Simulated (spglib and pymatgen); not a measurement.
## HfHg3(SeCl3)2 in P2₁/c

Space group P2₁/c (No. 14); a = 6.7549 Å, b = 7.7279 Å, c = 13.4794 Å, α = γ = 90.00°, β = 91.78°

| atom | site | symmetry | x | y | z |
|---|---|---|---|---|---|
| Hf | 2b | -1 | 0.5000 | 0.5000 | 0.5000 |
| Hg | 4e | 1 | 0.0062 | 0.7048 | 0.2615 |
| Hg | 2c | -1 | 0.0000 | 0.0000 | 0.5000 |
| Se | 4e | 1 | 0.1801 | 0.4630 | 0.1691 |
| Cl | 4e | 1 | 0.1941 | 0.3517 | 0.4422 |
| Cl | 4e | 1 | 0.6361 | 0.2746 | 0.0653 |
| Cl | 4e | 1 | 0.6475 | 0.4496 | 0.3377 |

Task: How many optical modes are there at Γ, of which symmetry, and which show in IR and Raman spectra?

Result: Point group 2/m, 24 atoms in the primitive cell, 72 modes. Γ = 15Ag + 15Bg + 21Au + 21Bu. Acoustic: Au + 2Bu. IR active: 20Au + 19Bu. Raman active: 15Ag + 15Bg. Silent: none. (Labels as in phonopy's character tables, standard setting.)

Structure: Materials Project mp-571445, relaxed with DFT. Analysis: spglib and pymatgen, 0.01 Å.
